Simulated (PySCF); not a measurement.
Gas-phase reaction: 4 GeH3F → GeH4 + 4 F + Ge3H8

Method: PySCF energies plus ideal-gas RRHO corrections (1 bar). † marks an energy on the PBE0/def2-TZVP geometry and frequencies; other levels use their own. CCSD(T) freezes the core. 6-31G* has spherical d functions here. Open shells (unrestricted): F (multiplicity 2, electronic degeneracy 6); the rest are closed-shell singlets. Spin-orbit splitting is ignored; it lowers the true energy and changes the entropy of F. B3LYP is the form with VWN-RPA correlation. Ge: all electrons, no relativistic terms. CCSD(T) isn't extrapolated to the basis-set limit. The harmonic model lacks anharmonicity and excited electronic states, which grow with temperature; levels with a mode under 35 cm⁻¹ are left out. Internal rotation in Ge3H8 is treated as a harmonic vibration of one conformer, which makes the entropy rough.

```tsv
level	ΔE electronic, kJ	ΔH°(298 K), kJ	ΔS°(298 K), J/K	ΔG°(2000 K), kJ
B3LYP/6-31G*	1487	1476	241	927
B3LYP/def2-TZVP†	1524	1513	238	971
CCSD(T)/def2-SVP†	1420	1409	238	867
HF/def2-TZVP†	1083	1072	238	530
M06-2X/def2-TZVP†	1603	1592	238	1050
PBE/def2-SVP	1574	1564	240	1020
PBE/def2-TZVP†	1574	1563	238	1022
LDA/def2-TZVP†	1805	1794	238	1252
ωB97M-V/def2-TZVP†	1531	1520	238	979
ωB97X-V/def2-TZVP†	1535	1524	238	982
```
ΔH° is lowest at HF/def2-TZVP† and highest at LDA/def2-TZVP†. No reference value is set beside these.
